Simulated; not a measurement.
# Mo2NOF MXene monolayer in a perpendicular field, part 2 of 2

What dipole does a perpendicular field induce in the Mo2NOF MXene monolayer? A positive field points along +c.

Plane-wave DFT, PBE-D3(BJ), built-in PAW.

So far. Step 2 (Relaxation): The lattice constant a goes from 2.953 to 2.785 Å.

**3. Single point, field 0**

A sawtooth potential applies the field, turning back in the middle of the vacuum. With the dipole correction the typed value is the field outside the slab. The induced dipole is small, so the SCF threshold is tight.

The cell differs from the one that the last finished run ended in (c 39.820 → 23.698 Å).

Input file input.yaml:

```yaml
crystal:
  lattice:
    - [2.7847842507, 0.0, 0.0]
    - [-1.3923921254, 2.4116939052, 0.0]
    - [0.0, 0.0, 23.6984527088]
  atoms:
    - { symbol: F, position: [0.3333333333, 0.6666666667, 0.3797716294] }
    - { symbol: Mo, position: [0.6666666667, 0.3333333333, 0.4438279818] }
    - { symbol: "N", position: [0.0, 0.0, 0.5016622958] }
    - { symbol: Mo, position: [0.3333333333, 0.6666666667, 0.5673171818] }
    - { symbol: O, position: [0.6666666667, 0.3333333333, 0.6202283706] }
kpoints:
  mp_grid: { grid: [18, 18, 1] }
  band_path:
    path: [[0, 0, 0], [0.5, 0, 0], [0.33333333, 0.33333333, 0], [0, 0, 0]]
    npoints: 16
hamiltonian:
  xc: pbe
  dispersion: d3bj
scf:
  occupations: { method: fermi_dirac, width: 0.02585 }
  convergence: { dr2_threshold: 1.0e-10 }
efield:
  axis: 3
  dipole_correction: true
  ramp_position: 0.97
  ramp_width: 0.06
  amplitude: 0
output:
  dos: { projected: true, e_range: [-6, 5] }
  write_potential: true
  write_density: true
  volumetric_format: npy
  elf: true
```

Command:

```sh
$ dft run input.yaml --threads 2 --pin off --max-ram 3072MiB --backend cpu --events-out ev --progress --plain --runs-dir out
```

Numbers of over 12 decimals in the logs are rounded to 6 here.

What it wrote:

```text
[...]
Crystal: 5 atoms, lattice volume = 159.160 Å³
Basis set: ecut = 420 eV, 3127 PW (Γ)
Bands: 28, of which v1, the nominal top of the filled ones, is band 23 counted from 1 (22 counted from 0)
Symmetry: 6 space group operations
[...]
k-points: 37 of 324 (time reversal used)
[...]
SCF iter   1: F=—  HF=-11673.125560 eV  |F-HF|=—  |Δ(HF+E_count)|=         —  Δρ=1.14e-2  dr2=2.09e0  ethr=1.77e-3  p=-0.092 e·Å  D=-1.04e-1 V/Å  ΔV_dip=2.47 eV  dr2_dipole=5.05e-1  V_vac-E_F(+/−)=7.35/4.88 eV  ⟨swp⟩=10.4  Hψ=6327  notcnv=0
efield: sawtooth ramp at fractional position 0.9700 (set: `efield.ramp_position`, or a place that a band, a saddle search or an elastic batch's reference lends), width 0.0600; the density the first Hamiltonian is built on has a dipole p = -0.092 e·Å; the dipole correction subtracts the counter field D = -1.04e-1 V/Å, which shifts the + side's vacuum level by +2.47 eV against the − side's; the planar-averaged density in the ramp window peaks in size at 3.4e-5 e/Å³
[...]
SCF iter   2: F=—  HF=-11673.055242 eV  |F-HF|=—  |Δ(HF+E_count)|=   7.03e-2  Δρ=3.68e-3  dr2=3.97e-2  ethr=1.77e-3  p=-0.048 e·Å  D=-5.48e-2 V/Å  ΔV_dip=1.30 eV  dr2_dipole=3.51e-3  V_vac-E_F(+/−)=7.25/5.95 eV  ⟨swp⟩=2.0  Hψ=1471  notcnv=0  defer=15
[...]
SCF iter  10: F=-11673.055196 eV  HF=-11673.055196 eV  |F-HF|=8.55e-11  |Δ(HF+E_count)|=  3.33e-10  Δρ=1.76e-7  dr2=2.77e-11  ethr=1.00e-12  p=-0.049 e·Å  D=-5.53e-2 V/Å  ΔV_dip=1.31 eV  dr2_dipole=1.56e-13  V_vac-E_F(+/−)=7.15/5.84 eV  ⟨swp⟩=7.2  Hψ=3607  notcnv=0
SCF 1 converged in 10 iterations: F = -11673.055196 eV  dr2 = 2.77e-11
[...]
NSCF: frozen V_eff on 49 k-points
efield: sawtooth ramp at fractional position 0.9700 (kept from the solve that this one continues, or follows in the run), width 0.0600; the density the first Hamiltonian is built on has a dipole p = -0.049 e·Å; the dipole correction subtracts the counter field D = -5.53e-2 V/Å, which shifts the + side's vacuum level by +1.31 eV against the − side's; the planar-averaged density in the ramp window peaks in size at 6.8e-6 e/Å³
[...]
SCF converged after 10 iterations
Free energy (F): -11673.055196 eV
[...]
Internal energy: -11673.047026 eV  (E = F + TS)
E sigma→0 (E₀):  -11673.051111 eV
Entropy (-TS):   -0.008170 eV (-1.634 meV/atom)
Fermi energy:    0.928957 eV
Dipole field:    D = -0.055250 V/Å  (p = -0.048597 e·Å, saw-weighted, corrected)
Work function:   Φ+ = 7.1530 eV   Φ− = 5.8437 eV
Levels:          The Fermi level and band energies are counted from a zero that moves with the ramp; work functions are not
[...]
--- Band table (eV; the first three rows and the last of 37) ---
  k-point 0: bands = [... 19 lower, -2.2375, -1.0359, 0.1916, 0.1916, 0.5985, 0.8974, 0.8974, 2.6088, ... 1 higher]
  k-point 1: bands = [... 19 lower, -2.2742, -0.9836, 0.0432, 0.1879, 0.6134, 0.8830, 0.9769, 2.6156, ... 1 higher]
  k-point 2: bands = [... 19 lower, -2.3745, -0.9447, -0.2141, 0.2576, 0.5567, 0.8998, 1.1524, 2.7102, ... 1 higher]
  k-point 36: bands = [... 19 lower, -3.3625, -0.0674, 0.6921, 1.0788, 1.1822, 2.2439, 2.4784, 3.9609, ... 1 higher]
```

It took 16 s on 2 threads of Arm Neoverse V2, shared host; peak memory 0.47 GiB; 31 s of CPU time.

Numbers from this step:

- energy at zero smearing: -11673.0511 eV
- work function, upper face: 7.153 eV
- work function, lower face: 5.844 eV
- dipole along the normal: -0.04860 e·Å
- step between the vacuum levels: 1.309 eV

Running mean over a fixed 2.5 Å (it still follows the layers) of the planar mean; the ramp of the sawtooth is left out. Table of electron's electrostatic potential energy less the Fermi level by z:

z (Å), electron's electrostatic potential energy less the Fermi level (eV) and a bar from the least value:
```
      3.0        5.8 ############################
      3.5        5.8 ############################
      4.0        5.8 ############################
      4.5        5.8 ############################
      5.0        5.8 ############################
      5.5        5.8 ############################
      6.0        5.8 ############################
      6.5        5.8 ############################
      7.0        5.7 ############################
      7.5        4.7 ###########################
      8.0        2.4 ########################
      8.5        0.0 ####################
      9.0       -4.4 ###############
      9.5      -10.4 ######
     10.0      -13.9 ##
     10.5      -14.6 #
     11.0      -15.2 
     11.5      -13.5 ##
     12.0      -12.2 ####
     12.5      -13.7 ##
     13.0      -14.9 
     13.5      -14.7 #
     14.0      -13.8 ##
     14.5       -9.2 ########
     15.0       -2.9 #################
     15.5        1.7 #######################
     16.0        4.8 ###########################
     16.5        6.7 #############################
     17.0        7.1 ##############################
     17.5        7.1 ##############################
     18.0        7.2 ##############################
     18.5        7.2 ##############################
     19.0        7.2 ##############################
     19.5        7.2 ##############################
     20.0        7.2 ##############################
     20.5        7.2 ##############################
```

The density of states has structure finer than the step of the table below, so its rows give means over 0.2 eV, whole bins alone (the curve runs from -6 to 1.36 eV). Peaks (eV: height): -5.97: 15.9, -5.78: 11.8, -4.84: 6.54, -4.65: 13.0, -4.46: 6.61, -0.79: 9.65, -0.29: 7.90.

Table of density of states by energy, zero at the Fermi level; means over each step:

```
energy (eV)  density of states (states/eV a cell)
       -5.8                                  6.05
       -5.6                                  3.51
       -5.4                                  3.16
       -5.2                                  2.04
       -5.0                                  2.25
       -4.8                                  4.44
       -4.6                                  6.79
       -4.4                                  2.06
       -4.2                                  1.01
       -4.0                                  1.47
       -3.8                                  2.61
       -3.6                                  4.36
       -3.4                                  2.01
       -3.2                                 0.455
       -3.0                                 0.564
       -2.8                                  1.22
       -2.6                                  1.24
       -2.4                                  1.32
       -2.2                                  1.71
       -2.0                                  1.92
       -1.8                                  1.64
       -1.6                                  1.68
       -1.4                                  1.92
       -1.2                                  4.26
       -1.0                                  1.25
       -0.8                                  3.52
       -0.6                                  1.63
       -0.4                                  2.53
       -0.2                                  2.59
        0.0                                  3.14
        0.2                                  2.40
        0.4                                  2.35
        0.6                                  2.13
        0.8                                  1.92
        1.0                                  1.75
        1.2                                  1.60
```

Projected DOS per atom over height of the atomic layer and energy from the Fermi level. Layers: F Mo N Mo O from below.

Ten even steps from '_' (0.02 states/eV) to '@' (2.82 states/eV), each cell a mean:
```
__::__::__
__::__::__
__--__--__
__--__--__
__--__==__
__::__::__
__--__--__
__==__--..
__..__::..
__::__....
__--______
__::______
__::______
__________
__..--__==
____..__++
________::
____..--%%
....::--++
__..::....
::..--::::
@@::----==
```
Columns: height of the atomic layer (Å) from 9 to 14.7 (not evenly spaced); rows upwards: energy from the Fermi level (eV) from -5.96 to 1.33.

The electronic bands at the labelled points (eV, zero at the Fermi level):

```
  point  band 20  band 21  band 22  band 23  band 24  band 25  band 26  band 27
      Γ    -3.17    -1.96    -0.74    -0.74    -0.33    -0.03    -0.03     1.68
halfway    -3.53    -2.50    -1.14    -0.50     0.28     0.46     0.88     2.42
      M    -3.43    -3.00    -1.86     1.92     2.07     2.70     2.75     3.09
halfway    -3.77    -2.25    -1.22     1.05     1.22     1.88     2.28     2.96
      K    -4.29    -1.00    -0.24     0.15     0.25     1.31     1.55     3.03
halfway    -3.77    -1.98    -1.44    -0.63    -0.42     1.35     1.59     2.41
      Γ    -3.17    -1.96    -0.74    -0.74    -0.33    -0.03    -0.03     1.68
```

Electrostatic potential energy in the ca plane at fractional y = 0.333, with atoms of Mo and O within 0.2 Å of it. With pseudopotentials it is smooth inside the atoms' cores, unlike the true potential.

Ten even steps from '0' (-52 eV) to '9' (8 eV), each cell a mean:
```
99999999999999999852125888877776689999999999
99999999999999998730003788888852259999999999
99999999999999998720002788888840049999999999
99999999999999998730003788888862269999999999
99999999999999999863236888876777799999999999
99999999999999998887678888754578999999999999
99999999999999998888888888743478999999999999
99999999999999999887668888764578999999999999
```
Columns run along c (16.0 Å, from fractional 0.14 to 0.81 of the cell; values clipped at the 3rd and 97th percentile), rows up along a (2.8 Å). Atoms in or near the plane, at fractional coordinates: Mo at (0.44, 0.67), O at (0.62, 0.67).

Valence density in the ca plane at fractional y = 0.333, with atoms of Mo and O within 0.2 Å of it. It is the smooth field of the valence electrons, not physical close to the nuclei.

Ten steps, logarithmic in the rise over the least value, from '0' (0.0 e/Å³) to '9' (6.6 e/Å³), each cell a mean:
```
00000000000000122357875433344456652100000000
00000000000000012379997432233479974100000000
00000000000000012479997422233579984100000000
00000000000000012369996432334468863100000000
00000000000000123346765443345555542000000000
00000000000001244434544454456643321000000000
00000000000001245433444554456643210000000000
00000000000000234334544444456544321000000000
```
Columns run along c (16.0 Å, from fractional 0.14 to 0.81 of the cell), rows up along a (2.8 Å). Atoms in or near the plane, at fractional coordinates: Mo at (0.44, 0.67), O at (0.62, 0.67).

ELF in the ca plane at fractional y = 0.333, with atoms of Mo and O within 0.2 Å of it. It is the smooth field of the valence electrons, not physical close to the nuclei.

Ten even steps from '0' (0.00) to '9' (0.87), each cell a mean:
```
00000000000000122126763333222258986310000000
00000000000000000268676211122477898520000000
00000000000000000277477211122585699620000000
00000000000000000158785211122378898520000000
00000000000000233125652343223247875200000000
00000000000001466312323675235422321000000000
00000000000002577422324775236521100000000000
00000000000001355312323665224323431000000000
```
Columns run along c (16.0 Å, from fractional 0.14 to 0.81 of the cell), rows up along a (2.8 Å). Atoms in or near the plane, at fractional coordinates: Mo at (0.44, 0.67), O at (0.62, 0.67).

The work function of the upper face is 7.15 eV.

**4. Single point, field 0.1 V/Å**

Edit input.yaml of step 3 so:

```diff
@@ -27,5 +27,4 @@
   ramp_width: 0.06
-  amplitude: 0
+  amplitude: 0.1
 output:
-  dos: { projected: true, e_range: [-6, 5] }
   write_potential: true
@@ -33,2 +32 @@
   volumetric_format: npy
-  elf: true
```

What it wrote:

```text
[...]
Crystal: 5 atoms, lattice volume = 159.160 Å³
Basis set: ecut = 420 eV, 3127 PW (Γ)
Bands: 28, of which v1, the nominal top of the filled ones, is band 23 counted from 1 (22 counted from 0)
Symmetry: 6 space group operations
[...]
k-points: 37 of 324 (time reversal used)
[...]
k-point 0: bands = [... 19 lower, -2.2288, -1.0227, 0.2030, 0.2030, 0.6146, 0.9083, 0.9083, 2.6194, ... 1 higher]
  k-point 1: bands = [... 19 lower, -2.2651, -0.9706, 0.0544, 0.1990, 0.6289, 0.8944, 0.9878, 2.6257, ... 1 higher]
  k-point 2: bands = [... 19 lower, -2.3644, -0.9329, -0.2031, 0.2682, 0.5698, 0.9129, 1.1631, 2.7195, ... 1 higher]
  k-point 36: bands = [... 19 lower, -3.3414, -0.0604, 0.6994, 1.0906, 1.1927, 2.2546, 2.4868, 3.9684, ... 1 higher]
[key lines of the parts left out:]
SCF converged after 14 iterations
Free energy (F): -11673.051535 eV
Fermi energy:    0.939872 eV
Dipole field:    D = -0.027991 V/Å  (p = -0.024620 e·Å, saw-weighted, corrected)
```

It took 18 s on 2 threads; peak memory 0.45 GiB; 36 s of CPU time.

The dipole is -0.0246 e·Å, 0.0240 e·Å from its value without field.

**5. Atoms held, field -0.1 V/Å**

Edit input.yaml of step 4 so:

```diff
@@ -27,3 +27,3 @@
   ramp_width: 0.06
-  amplitude: 0.1
+  amplitude: -0.1
 output:
```

What it wrote:

```text
[...]
Crystal: 5 atoms, lattice volume = 159.160 Å³
Basis set: ecut = 420 eV, 3127 PW (Γ)
Bands: 28, of which v1, the nominal top of the filled ones, is band 23 counted from 1 (22 counted from 0)
Symmetry: 6 space group operations
[...]
k-points: 37 of 324 (time reversal used)
[...]
k-point 0: bands = [... 19 lower, -2.2465, -1.0494, 0.1798, 0.1798, 0.5820, 0.8862, 0.8862, 2.5980, ... 1 higher]
  k-point 1: bands = [... 19 lower, -2.2836, -0.9969, 0.0318, 0.1765, 0.5975, 0.8713, 0.9656, 2.6050, ... 1 higher]
  k-point 2: bands = [... 19 lower, -2.3850, -0.9569, -0.2254, 0.2468, 0.5433, 0.8865, 1.1414, 2.7003, ... 1 higher]
  k-point 36: bands = [... 19 lower, -3.3840, -0.0747, 0.6845, 1.0668, 1.1713, 2.2327, 2.4698, 3.9531, ... 1 higher]
[key lines of the parts left out:]
SCF converged after 14 iterations
Free energy (F): -11673.061254 eV
Fermi energy:    0.917763 eV
Dipole field:    D = -0.082514 V/Å  (p = -0.072577 e·Å, saw-weighted, corrected)
```

Run time: 18 s. Hardware: 2 threads; peak memory 0.46 GiB.

The dipole is -0.0726 e·Å, -0.0240 e·Å from its value without field.

**6. Response, atoms held**

This step: plane-wave DFT, PBE-D3(BJ), built-in PAW; response to a field along the normal, atoms held.

The dipoles give the slope, and the difference of two potentials shows where the field is screened.

This step gave:

| Property | Result |
| --- | --- |
| equivalent conductor thickness p/(ε₀AE) | 6.461 Å |
| distance between the outer atoms | 5.698 Å |

Table of dipole of the cell by applied field:

```
applied field (V/Å)  dipole of the cell (e·Å)
            -0.1000                   -0.0726
             0.0000                   -0.0486
             0.1000                   -0.0246
```

Local field over the applied field, running mean. From the potentials at -0.1 and 0.1 V/Å; running mean over 2.5 Å. Local field over applied field against z:

```
z (Å)  local field over applied field
 4.15                           1.000
 4.59                           1.000
 5.04                           1.000
 5.33                           0.999
 5.78                           0.998
 6.22                           0.993
 6.67                           0.978
 7.11                           0.935
 7.41                           0.881
 7.85                           0.767
 8.29                           0.629
 8.74                           0.492
 9.18                           0.354
 9.63                           0.225
 9.92                           0.160
10.37                          0.0929
10.81                          0.0515
11.26                          0.0156
11.70                        -0.00517
12.00                        -0.00677
12.44                         0.00476
12.89                          0.0204
13.33                          0.0423
13.77                          0.0876
14.07                           0.137
14.52                           0.255
14.96                           0.401
15.40                           0.560
15.85                           0.715
16.29                           0.846
16.59                           0.911
17.03                           0.967
17.48                           0.989
17.92                           0.996
18.37                           0.999
18.66                           0.999
19.11                           1.000
19.55                           1.000
```

Electrons, planar mean, per unit field. Induced electron density against z:

z (Å), induced electron density (e/Å³ per V/Å) and a bar from the least value:
```
     4.15    0.00000 ################
     4.59    0.00000 ################
     5.04    0.00000 ################
     5.33    0.00000 ################
     5.78    0.00001 ################
     6.22    0.00002 ################
     6.67    0.00008 ################
     7.11    0.00026 #################
     7.41    0.00055 ##################
     7.85    0.00159 ######################
     8.29    0.00351 ##############################
     8.74    0.00238 #########################
     9.18    0.00209 ########################
     9.63   -0.00046 ##############
     9.92    0.00057 ##################
    10.37    0.00181 #######################
    10.81    0.00047 ##################
    11.26    0.00012 ################
    11.70   -0.00022 ###############
    12.00   -0.00018 ###############
    12.44   -0.00023 ###############
    12.89    0.00008 ################
    13.33   -0.00088 ############
    13.77    0.00041 #################
    14.07   -0.00006 ###############
    14.52   -0.00215 #######
    14.96   -0.00248 ######
    15.40   -0.00386 
    15.85   -0.00204 #######
    16.29   -0.00079 #############
    16.59   -0.00039 ##############
    17.03   -0.00013 ###############
    17.48   -0.00004 ################
    17.92   -0.00001 ################
    18.37    0.00000 ################
    18.66    0.00000 ################
    19.11    0.00000 ################
    19.55    0.00000 ################
```

By hand: between -0.1 and 0.1 V/Å the dipole changes by 0.04796 e·Å, a slope of 0.2398 e·Å²/V. A perfect conductor of thickness t has p = ε₀AEt, so t = 180.95 × 0.2398 / 6.716 = 6.46 Å (e/ε₀ = 180.95 V·Å, A in Å²).

The induced dipole is that of a conductor 6.46 Å thick.

**7. Outcome**

* gap without field: none
* work function, upper face: 7.15 eV
* step between the vacuum levels: 1.31 eV
* equivalent conductor thickness, atoms held: 6.46 Å

**Reading.** The induced dipole equals that of a perfect conductor 6.46 Å thick, while the outer atoms lie 5.70 Å apart. The two faces differ: the vacuum level above lies 1.31 eV higher than the one below. There is no gap over 0.03 eV, with or without the field. The main runs have no spin polarisation; a magnetic state could lie lower and would change these results. Spin-orbit coupling is left out, which matters for the bands of elements this heavy. The MXene's terminations sit over the metal atoms of its far layer; the site over carbon or nitrogen, which some compounds prefer, was not run.

[Logs are printed without paths, hosts, clocks, repeated set-up lines and the standing remarks that a program may print on its own settings, such as how far it seeks lower states.]

[Hosts, paths, dates, database ids (printed as entryN), source tags and the programs' standing remarks are cut or masked in the printed files.]

[Maps of the electrostatic potential energy from the program leave out the sawtooth potential of an applied field or a dipole correction, so their vacuum need not be flat; planar profiles and work functions include it.]

[The density of states shown here was stored with 400 of the rows of the run's finer table, so its peaks can read low, often by over a quarter, or be missed, and its means over a window can be off by a tenth or more.]
